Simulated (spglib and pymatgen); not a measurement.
## LuAg4: one structure

The cell below is in an arbitrary setting: basis, origin, orientation and order of atoms are not standard.

```xyz
10
Lattice="3.3355 -10.0064 2.0843 6.6709 0.0000 -4.1687 -3.3355 -3.3355 6.2530" Properties=species:S:1:pos:R:3 pbc="T T T"
Ag     1.7574    -3.7458     2.0869
Ag     1.0971    -5.7160     4.1713
Ag     2.4624    -8.3913     4.1712
Ag     4.4326    -9.0515     2.0869
Ag     2.4624    -1.7204     0.0026
Ag     3.1226   -13.0919     6.2556
Ag     5.0929    -7.0813     0.0026
Ag     3.1226    -6.4210     2.0869
Lu     3.7776    -4.4008     0.0026
Lu     3.7776   -11.0717     4.1712
```

Question: Find the space group, the conventional cell and the occupied Wyckoff positions.

Answer: Tetragonal, point group 4/m, Pearson symbol tI10; the primitive cell holds 5 atoms. Sites, in one of the equivalent choices of origin:

Space group I4/m (No. 87); a = 6.671 Å, b = 6.671 Å, c = 4.169 Å, α = 90.00°, β = 90.00°, γ = 90.00°

```tsv
atom	site	symmetry	x	y	z
Lu	2a	4/m..	0.0000	0.0000	0.0000
Ag	8h	m..	0.1972	0.4018	0.0000
```

Structure: Materials Project mp-568953, relaxed with DFT. Analysis: spglib and pymatgen, 0.01 Å.
